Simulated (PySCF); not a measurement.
Gas-phase reaction: 2 SiHF + SiH₃ → SiF₂ + Si₂H₅

Energies from PySCF, thermal terms from the rigid-rotor harmonic-oscillator model, ideal gas at 1 bar. † marks an energy on the PBE0/def2-TZVP geometry and frequencies; other levels use their own. MP2 and CCSD(T) freeze the core. 6-31G* has spherical d functions here. Open shells (unrestricted): SiH₃ (multiplicity 2), Si₂H₅ (multiplicity 2); the rest are closed-shell singlets. B3LYP is the form with VWN-RPA correlation. SiHF, Si₂H₅: computed as isolated molecules; such fragments, hydroxides, amides, oligomers or adducts are transient or little studied in the gas. MP2 isn't extrapolated to the basis-set limit. CCSD(T) isn't extrapolated to the basis-set limit.

| level | ΔH°(298 K), kJ |
|---|---|
| B3LYP/6-31G* | -281 |
| CCSD(T)/def2-TZVPP† | ___ |
| MP2/def2-TZVPP† | ___ |
| PBE/def2-TZVP† | ___ |
| PBE0/def2-QZVP† | -305 |
| PBE0/def2-SVP† | -305 |
| ωB97X-V/def2-TZVP† | -301 |

What belongs in the gaps?


- CCSD(T)/def2-TZVPP†, ΔH°(298 K), kJ: -284
- MP2/def2-TZVPP†, ΔH°(298 K), kJ: -298
- PBE/def2-TZVP†, ΔH°(298 K), kJ: -298
